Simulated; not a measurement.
# Mg on Au(111): change of the work function, part 2 of 4

How does Mg on the fcc site change the work function of Au(111) as the layer fills?

Plane-wave DFT, PBE, built-in PAW.

So far, work function, upper face (eV): step 2 (the clean slab) 5.16.

**3. The covered slab, k-mesh 4×4×1, coverage 0.111 ML**

System of this step: Mg/Au(111). The cell holds 37 atoms: 36 Au and 1 Mg. Cell: a = 8.655 Å, b = 8.655 Å, c = 27.609 Å, α = 90.0°, β = 90.0°, γ = 60.0°. Vacuum lies along c.

The clean slab as it ended is repeated in the plane and the adsorbate is set on one face; the cell's size fixes the coverage, and the k-mesh shrinks with it to keep the sampling density about even. Adsorbate and upper layers relax, since the dipole depends on the height.

input.yaml

```yaml
crystal:
  lattice:
    - [8.6549870016, 0.0, 0.0]
    - [4.3274935008, 7.4954386128, 0.0]
    - [0.0, 0.0, 27.6085047203]
  atoms:
    - { symbol: Au, position: [0.0, 0.0, 0.3259865064] }
    - { symbol: Au, position: [0.1111111111, 0.1111111111, 0.4113076464] }
    - { symbol: Au, position: [0.2222222222, 0.2222222222, 0.4995777512] }
    - { symbol: Au, position: [0.0, 0.0, 0.5901112587] }
    - { symbol: Au, position: [0.0, 0.3333333333, 0.3259865064] }
    - { symbol: Au, position: [0.1111111111, 0.4444444444, 0.4113076464] }
    - { symbol: Au, position: [0.2222222222, 0.5555555556, 0.4995777512] }
    - { symbol: Au, position: [0.0, 0.3333333333, 0.5901112587] }
    - { symbol: Au, position: [0.0, 0.6666666667, 0.3259865064] }
    - { symbol: Au, position: [0.1111111111, 0.7777777778, 0.4113076464] }
    - { symbol: Au, position: [0.2222222222, 0.8888888889, 0.4995777512] }
    - { symbol: Au, position: [0.0, 0.6666666667, 0.5901112587] }
    - { symbol: Au, position: [0.3333333333, 0.0, 0.3259865064] }
    - { symbol: Au, position: [0.4444444444, 0.1111111111, 0.4113076464] }
    - { symbol: Au, position: [0.5555555556, 0.2222222222, 0.4995777512] }
    - { symbol: Au, position: [0.3333333333, 0.0, 0.5901112587] }
    - { symbol: Au, position: [0.3333333333, 0.3333333333, 0.3259865064] }
    - { symbol: Au, position: [0.4444444444, 0.4444444444, 0.4113076464] }
    - { symbol: Au, position: [0.5555555556, 0.5555555556, 0.4995777512] }
    - { symbol: Au, position: [0.3333333333, 0.3333333333, 0.5901112587] }
    - { symbol: Au, position: [0.3333333333, 0.6666666667, 0.3259865064] }
    - { symbol: Au, position: [0.4444444444, 0.7777777778, 0.4113076464] }
    - { symbol: Au, position: [0.5555555556, 0.8888888889, 0.4995777512] }
    - { symbol: Au, position: [0.3333333333, 0.6666666667, 0.5901112587] }
    - { symbol: Au, position: [0.6666666667, 0.0, 0.3259865064] }
    - { symbol: Au, position: [0.7777777778, 0.1111111111, 0.4113076464] }
    - { symbol: Au, position: [0.8888888889, 0.2222222222, 0.4995777512] }
    - { symbol: Au, position: [0.6666666667, 0.0, 0.5901112587] }
    - { symbol: Au, position: [0.6666666667, 0.3333333333, 0.3259865064] }
    - { symbol: Au, position: [0.7777777778, 0.4444444444, 0.4113076464] }
    - { symbol: Au, position: [0.8888888889, 0.5555555556, 0.4995777512] }
    - { symbol: Au, position: [0.6666666667, 0.3333333333, 0.5901112587] }
    - { symbol: Au, position: [0.6666666667, 0.6666666667, 0.3259865064] }
    - { symbol: Au, position: [0.7777777778, 0.7777777778, 0.4113076464] }
    - { symbol: Au, position: [0.8888888889, 0.8888888889, 0.4995777512] }
    - { symbol: Au, position: [0.6666666667, 0.6666666667, 0.5901112587] }
    - { symbol: Mg, position: [0.1111111111, 0.1111111111, 0.6740134936] }
kpoints:
  mp_grid: { grid: [4, 4, 1] }
hamiltonian:
  xc: pbe
scf:
  occupations: { method: fermi_dirac, width: 0.1 }
  convergence: { dr2_threshold: 1.0e-08 }
efield:
  axis: 3
  dipole_correction: true
  ramp_position: 0.97
  ramp_width: 0.06
relax:
  f_tol: 0.02
  max_steps: 60
  constraints:
    - { sites: [0, 1, 4, 5, 8, 9, 12, 13, 16, 17, 20, 21, 24, 25, 28, 29, 32, 33] }
output:
  write_potential: true
  write_density: true
  volumetric_format: npy
```

On the command line:

```sh
$ dft run input.yaml --threads 4 --pin off --max-ram 16384MiB --backend cpu --events-out ev --progress --plain --runs-dir out
```

Numbers of over 12 decimals in the logs are rounded to 6 here.

The program printed:

```text
[...]
Crystal: 37 atoms, lattice volume = 1791.044 Å³
Basis set: ecut = 420 eV, 34971 PW (Γ), exchange–correlation on 120×120×384 points (8 copies of the dense FFT grid, shifted against one another)
Bands: 417, of which v1, the nominal top of the filled ones, is band 347 counted from 1 (346 counted from 0)
Symmetry: 6 space group operations
[...]
k-points: 4 of 16 (time reversal used)
[...]
SCF iter   1: F=—  HF=-475294.096980 eV  |F-HF|=—  |Δ(HF+E_count)|=         —  Δρ=2.53e-3  dr2=1.94e0  ethr=1.77e-3  p=0.324 e·Å  D=3.27e-2 V/Å  ΔV_dip=-0.90 eV  dr2_dipole=1.51e-1  V_vac-E_F(+/−)=3.73/4.63 eV  ⟨swp⟩=6.5  Hψ=6534  notcnv=0  defer=154
[...]
SCF iter  10: F=-475294.058933 eV  HF=-475294.058933 eV  |F-HF|=1.65e-8  |Δ(HF+E_count)|=   6.87e-8  Δρ=2.71e-7  dr2=2.26e-9  ethr=1.44e-12  p=0.486 e·Å  D=4.91e-2 V/Å  ΔV_dip=-1.36 eV  dr2_dipole=9.08e-12  V_vac-E_F(+/−)=3.79/5.15 eV  ⟨swp⟩=9.2  Hψ=10359  notcnv=0
SCF 1 converged in 10 iterations: F = -475294.058933 eV  dr2 = 2.26e-9
[...]
relax step   1: F+E_penalty+E_count = -475294.05893318 eV  Δ(F+E_penalty+E_count) = +0.000e0 eV  max|allowed force component| = 9.210e-1 eV/Å  Δτ_max = 0.0000 Å  (10 SCF iters, accepted)
[...]
SCF iter  10: F=-475294.208578 eV  HF=-475294.208578 eV  |F-HF|=4.19e-9  |Δ(HF+E_count)|=   9.95e-9  Δρ=1.45e-7  dr2=1.29e-9  ethr=1.44e-12  p=0.495 e·Å  D=5.00e-2 V/Å  ΔV_dip=-1.38 eV  dr2_dipole=2.89e-10  V_vac-E_F(+/−)=3.78/5.16 eV  ⟨swp⟩=8.8  Hψ=9993  notcnv=0
SCF 2 converged in 10 iterations: F = -475294.208578 eV  dr2 = 1.29e-9
relax step   2: F+E_penalty+E_count = -475294.20857806 eV  Δ(F+E_penalty+E_count) = -1.496e-1 eV  max|allowed force component| = 4.985e-1 eV/Å  Δτ_max = 0.1671 Å  (10 SCF iters, accepted)
SCF iter   1: F=—  HF=-475294.237678 eV  |F-HF|=—  |Δ(HF+E_count)|=         —  Δρ=9.23e-4  dr2=2.18e-2  ethr=2.26e-5  p=0.495 e·Å  D=5.00e-2 V/Å  ΔV_dip=-1.38 eV  dr2_dipole=2.54e-3  V_vac-E_F(+/−)=3.78/5.16 eV  ⟨swp⟩=9.0  Hψ=5668  notcnv=0  defer=61
[...]
SCF iter   9: F=-475294.235459 eV  HF=-475294.235459 eV  |F-HF|=1.72e-8  |Δ(HF+E_count)|=   4.05e-8  Δρ=2.85e-7  dr2=3.52e-9  ethr=1.44e-12  p=0.493 e·Å  D=4.98e-2 V/Å  ΔV_dip=-1.38 eV  dr2_dipole=2.94e-10  V_vac-E_F(+/−)=3.78/5.16 eV  ⟨swp⟩=9.0  Hψ=10968  notcnv=0
SCF 3 converged in 9 iterations: F = -475294.235459 eV  dr2 = 3.52e-9
relax step   3: F+E_penalty+E_count = -475294.23545872 eV  Δ(F+E_penalty+E_count) = -2.688e-2 eV  max|allowed force component| = 1.128e-1 eV/Å  Δτ_max = 0.1053 Å  (9 SCF iters, accepted)
SCF iter   1: F=—  HF=-475294.237349 eV  |F-HF|=—  |Δ(HF+E_count)|=         —  Δρ=3.72e-4  dr2=2.33e-3  ethr=4.09e-6  p=0.493 e·Å  D=4.98e-2 V/Å  ΔV_dip=-1.38 eV  dr2_dipole=2.32e-6  V_vac-E_F(+/−)=3.78/5.16 eV  ⟨swp⟩=6.0  Hψ=5110  notcnv=0  defer=35
[...]
SCF iter   8: F=-475294.239279 eV  HF=-475294.239279 eV  |F-HF|=6.17e-9  |Δ(HF+E_count)|=   3.60e-8  Δρ=2.25e-7  dr2=3.02e-9  ethr=1.44e-12  p=0.494 e·Å  D=4.99e-2 V/Å  ΔV_dip=-1.38 eV  dr2_dipole=2.06e-10  V_vac-E_F(+/−)=3.78/5.16 eV  ⟨swp⟩=9.0  Hψ=10535  notcnv=0
SCF 4 converged in 8 iterations: F = -475294.239279 eV  dr2 = 3.02e-9
relax step   4: F+E_penalty+E_count = -475294.23927926 eV  Δ(F+E_penalty+E_count) = -3.821e-3 eV  max|allowed force component| = 1.441e-2 eV/Å  Δτ_max = 0.0226 Å  (8 SCF iters, accepted)
NSCF: frozen V_eff on 4 k-points
[...]
SCF converged after 8 iterations
Free energy (F): -475294.239279 eV
[...]
Internal energy: -475293.615805 eV  (E = F + TS)
E sigma→0 (E₀):  -475293.927542 eV
Entropy (-TS):   -0.623474 eV (-16.851 meV/atom)
Fermi energy:    4.235771 eV
Dipole field:    D = 0.049894 V/Å  (p = 0.493851 e·Å, saw-weighted, corrected)
Work function:   Φ+ = 3.7798 eV   Φ− = 5.1573 eV
[...]
--- Forces (eV/Å), atoms counted from 1 ---
  atom   1  Au    -0.01421614    -0.00820769    -0.52388211
  atom   2  Au     0.00000000     0.00000000     0.44426275
  atom   3  Au    -0.00223857    -0.00129244    -0.00219210
  atom   4  Au     0.01248326     0.00720721    -0.00220005
  atom   5  Au     0.00000000     0.01641538    -0.52388211
  atom   6  Au     0.01918502    -0.00617387     0.49656780
  atom   7  Au    -0.00092411     0.00053354     0.00046746
  atom   8  Au     0.00000000    -0.01441442    -0.00220005
  atom   9  Au    -0.00711102     0.00410555    -0.47687504
  atom  10  Au     0.01493924    -0.01352778     0.49656780
  atom  11  Au    -0.00000000     0.00258488    -0.00219210
  atom  12  Au    -0.00015314     0.00008841    -0.00075099
  atom  13  Au     0.01421614    -0.00820769    -0.52388211
  atom  14  Au     0.00424578     0.01970165     0.49656780
  atom  15  Au     0.00000000    -0.00106707     0.00046746
  atom  16  Au    -0.01248326     0.00720721    -0.00220005
  atom  17  Au     0.00873131     0.00504102    -0.48056082
  atom  18  Au     0.00000000     0.00000000     0.52671823
  atom  19  Au     0.00092411     0.00053354     0.00046746
  atom  20  Au    -0.00166340    -0.00096037    -0.00118292
  atom  21  Au     0.00000000    -0.01008205    -0.48056082
  atom  22  Au    -0.01493924    -0.01352778     0.49656780
  atom  23  Au    -0.00137436     0.00079349     0.00102800
  atom  24  Au    -0.00000000     0.00192073    -0.00118292
  atom  25  Au    -0.00000000    -0.00821110    -0.47687504
  atom  26  Au    -0.00424578     0.01970165     0.49656780
  atom  27  Au     0.00223857    -0.00129244    -0.00219210
  atom  28  Au     0.00000000    -0.00017683    -0.00075099
  atom  29  Au    -0.00873131     0.00504102    -0.48056082
  atom  30  Au    -0.01918502    -0.00617387     0.49656780
  atom  31  Au    -0.00000000    -0.00158697     0.00102800
  atom  32  Au     0.00166340    -0.00096037    -0.00118292
  atom  33  Au     0.00711102     0.00410555    -0.47687504
  atom  34  Au    -0.00000000     0.00000000     0.49537008
  atom  35  Au     0.00137436     0.00079349     0.00102800
  atom  36  Au     0.00015314     0.00008841    -0.00075099
  atom  37  Mg     0.00000000    -0.00000000     0.01262842
  max |Σ_I F_I| component: 5.94e-5 eV/Å
--- Band table (eV) ---
  k-point 0: bands = [... 343 lower, 2.4185, 3.2193, 3.2227, 3.2227, 3.4055, 3.4055, 3.4208, 3.9197, ... 66 higher]
  k-point 1: bands = [... 343 lower, 3.1205, 3.1263, 3.1988, 3.3258, 4.0691, 4.2132, 4.3157, 4.5422, ... 66 higher]
  k-point 2: bands = [... 343 lower, 4.2267, 4.2286, 4.2343, 4.2392, 4.5947, 4.7145, 4.7232, 4.7499, ... 66 higher]
  k-point 3: bands = [... 343 lower, 4.1574, 4.2149, 4.2302, 4.2433, 4.2684, 4.3779, 4.7093, 4.7625, ... 66 higher]
--- Relaxed structure (4 steps of the walk, 4 accepted, 0 SCFs on fresh bases) ---
  F+E_penalty+E_count = -475294.23927926 eV   max|allowed force component| = 1.441e-2 eV/Å
  atoms:
    - { symbol: Au, position: [1.1111113280699722e-11, 1.111111328069972e-11, 0.3259865064] }
    - { symbol: Au, position: [0.111111, 0.111111, 0.411308] }
    - { symbol: Au, position: [0.222091, 0.222091, 0.500028] }
    - { symbol: Au, position: [-0.00363079, -0.00363079, 0.591269] }
    - { symbol: Au, position: [1.1111112030448567e-11, 0.333333, 0.3259865064] }
    - { symbol: Au, position: [0.111111, 0.444444, 0.411308] }
    - { symbol: Au, position: [0.222575, 0.555379, 0.500193] }
    - { symbol: Au, position: [-0.00363079, 0.340595, 0.591269] }
    - { symbol: Au, position: [-2.2222168549745902e-11, 0.666667, 0.3259865064] }
    - { symbol: Au, position: [0.111111, 0.777778, 0.411308] }
    - { symbol: Au, position: [0.222091, 0.889151, 0.500028] }
    - { symbol: Au, position: [0.000104913, 0.666614, 0.591282] }
    - { symbol: Au, position: [0.333333, 1.111111328069972e-11, 0.3259865064] }
    - { symbol: Au, position: [0.444444, 0.111111, 0.411308] }
    - { symbol: Au, position: [0.555379, 0.222575, 0.500193] }
    - { symbol: Au, position: [0.340595, -0.00363079, 0.591269] }
    - { symbol: Au, position: [0.333333, 0.333333, 0.3259865064] }
    - { symbol: Au, position: [0.444444, 0.444444, 0.411308] }
    - { symbol: Au, position: [0.555379, 0.555379, 0.500193] }
    - { symbol: Au, position: [0.333739, 0.333739, 0.592197] }
    - { symbol: Au, position: [0.333333, 0.666667, 0.3259865064] }
    - { symbol: Au, position: [0.444444, 0.777778, 0.411308] }
    - { symbol: Au, position: [0.555287, 0.889023, 0.499503] }
    - { symbol: Au, position: [0.333739, 0.665855, 0.592197] }
    - { symbol: Au, position: [0.666667, -2.2222204306928896e-11, 0.3259865064] }
    - { symbol: Au, position: [0.777778, 0.111111, 0.411308] }
    - { symbol: Au, position: [0.889151, 0.222091, 0.500028] }
    - { symbol: Au, position: [0.666614, 0.000104913, 0.591282] }
    - { symbol: Au, position: [0.666667, 0.333333, 0.3259865064] }
    - { symbol: Au, position: [0.777778, 0.444444, 0.411308] }
    - { symbol: Au, position: [0.889023, 0.555287, 0.499503] }
    - { symbol: Au, position: [0.665855, 0.333739, 0.592197] }
    - { symbol: Au, position: [0.666667, 0.666667, 0.3259865064] }
    - { symbol: Au, position: [0.777778, 0.777778, 0.411308] }
    - { symbol: Au, position: [0.889023, 0.889023, 0.499503] }
    - { symbol: Au, position: [0.666614, 0.666614, 0.591282] }
    - { symbol: Mg, position: [0.111111, 0.111111, 0.663437] }
```

It took 14 min on 4 threads of Arm Neoverse V1, shared host; peak memory 12 GiB.

The steps of the relaxation:

| step | energy less that of the first step (eV) | largest force component (eV/Å) |
| --- | --- | --- |
| 1 | 0.0000 | 0.9210 |
| 2 | -0.1496 | 0.4985 |
| 3 | -0.1765 | 0.1128 |
| 4 | -0.1803 | 0.0144 |

The run keeps the 6 symmetry operations that it works with, so distortions that break them were not tested.

The atoms that moved most (Å):

| atom | dx | dy | dz | length |
| --- | --- | --- | --- | --- |
| Mg37 | 0.000 | 0.000 | -0.292 | 0.292 |
| Au4 | -0.047 | -0.027 | 0.032 | 0.063 |
| Au16 | 0.047 | -0.027 | 0.032 | 0.063 |
| Au8 | 0.000 | 0.054 | 0.032 | 0.063 |
| Au24 | 0.000 | -0.006 | 0.058 | 0.058 |
| Au20 | 0.005 | 0.003 | 0.058 | 0.058 |
| Au32 | -0.005 | 0.003 | 0.058 | 0.058 |
| Au36 | -0.001 | 0.000 | 0.032 | 0.032 |

Final coordinates:

```cif
data_structure
_symmetry_space_group_name_H-M 'P 1'
_symmetry_Int_Tables_number 1
_cell_length_a 8.6550
_cell_length_b 8.6550
_cell_length_c 27.6085
_cell_angle_alpha 90.000
_cell_angle_beta 90.000
_cell_angle_gamma 60.000
_cell_volume 1791.04
loop_
_atom_site_label
_atom_site_type_symbol
_atom_site_fract_x
_atom_site_fract_y
_atom_site_fract_z
_atom_site_occupancy
Au1 Au 0.00000 0.00000 0.32599 1
Au2 Au 0.11111 0.11111 0.41131 1
Au3 Au 0.22209 0.22209 0.50003 1
Au4 Au 0.99637 0.99637 0.59127 1
Au5 Au 0.00000 0.33333 0.32599 1
Au6 Au 0.11111 0.44444 0.41131 1
Au7 Au 0.22258 0.55538 0.50019 1
Au8 Au 0.99637 0.34059 0.59127 1
Au9 Au 0.00000 0.66667 0.32599 1
Au10 Au 0.11111 0.77778 0.41131 1
Au11 Au 0.22209 0.88915 0.50003 1
Au12 Au 0.00010 0.66661 0.59128 1
Au13 Au 0.33333 0.00000 0.32599 1
Au14 Au 0.44444 0.11111 0.41131 1
Au15 Au 0.55538 0.22258 0.50019 1
Au16 Au 0.34059 0.99637 0.59127 1
Au17 Au 0.33333 0.33333 0.32599 1
Au18 Au 0.44444 0.44444 0.41131 1
Au19 Au 0.55538 0.55538 0.50019 1
Au20 Au 0.33374 0.33374 0.59220 1
Au21 Au 0.33333 0.66667 0.32599 1
Au22 Au 0.44444 0.77778 0.41131 1
Au23 Au 0.55529 0.88902 0.49950 1
Au24 Au 0.33374 0.66585 0.59220 1
Au25 Au 0.66667 0.00000 0.32599 1
Au26 Au 0.77778 0.11111 0.41131 1
Au27 Au 0.88915 0.22209 0.50003 1
Au28 Au 0.66661 0.00010 0.59128 1
Au29 Au 0.66667 0.33333 0.32599 1
Au30 Au 0.77778 0.44444 0.41131 1
Au31 Au 0.88902 0.55529 0.49950 1
Au32 Au 0.66585 0.33374 0.59220 1
Au33 Au 0.66667 0.66667 0.32599 1
Au34 Au 0.77778 0.77778 0.41131 1
Au35 Au 0.88902 0.88902 0.49950 1
Au36 Au 0.66661 0.66661 0.59128 1
Mg37 Mg 0.11111 0.11111 0.66344 1
```

Numbers from this step:

| Property | Result |
| --- | --- |
| energy at zero smearing | -475293.9275 eV |
| work function, upper face | 3.780 eV |
| work function, lower face | 5.157 eV |
| dipole along the normal | 0.4939 e·Å |
| step between the vacuum levels | -1.378 eV |

Running mean over 2.356 Å of the planar mean; the ramp of the sawtooth is left out. The electron's electrostatic potential energy less the Fermi level by z:

| z (Å) | electron's electrostatic potential energy less the Fermi level (eV) |
| --- | --- |
| 3.5 | 5.16 |
| 4.0 | 5.16 |
| 4.5 | 5.16 |
| 5.0 | 5.15 |
| 5.5 | 5.14 |
| 6.0 | 5.09 |
| 6.5 | 4.91 |
| 7.0 | 4.08 |
| 7.5 | 1.12 |
| 8.0 | -3.41 |
| 8.5 | -7.04 |
| 9.0 | -8.25 |
| 9.5 | -8.52 |
| 10.0 | -8.61 |
| 10.5 | -8.67 |
| 11.0 | -8.70 |
| 11.5 | -8.62 |
| 12.0 | -8.20 |
| 12.5 | -7.88 |
| 13.0 | -8.02 |
| 13.5 | -8.44 |
| 14.0 | -8.41 |
| 14.5 | -7.62 |
| 15.0 | -7.04 |
| 15.5 | -7.33 |
| 16.0 | -8.13 |
| 16.5 | -8.13 |
| 17.0 | -6.60 |
| 17.5 | -2.96 |
| 18.0 | 0.878 |
| 18.5 | 2.67 |
| 19.0 | 3.03 |
| 19.5 | 3.31 |
| 20.0 | 3.60 |
| 20.5 | 3.71 |
| 21.0 | 3.76 |
| 21.5 | 3.77 |
| 22.0 | 3.78 |
| 22.5 | 3.78 |
| 23.0 | 3.78 |
| 23.5 | 3.78 |
| 24.0 | 3.78 |

The relaxation took 4 steps and lowered the energy by 0.18 eV; the largest force on the free atoms ends at 0.014 eV/Å.

The covered face has 3.78 eV, -1.38 eV against the clean one; the bare back face has moved by +0.07 eV, a measure of how thin the slab is.

(Part 2 of 4 ends here.)

[Logs are printed without paths, hosts, clocks, repeated set-up lines and the standing remarks that a program may print on its own settings, such as how far it seeks lower states.]

[Hosts, paths, dates, database ids (printed as entryN), source tags and the programs' standing remarks are cut or masked in the printed files.]

[Maps of the electrostatic potential energy from the program leave out the sawtooth potential of an applied field or a dipole correction, so their vacuum need not be flat; planar profiles and work functions include it.]
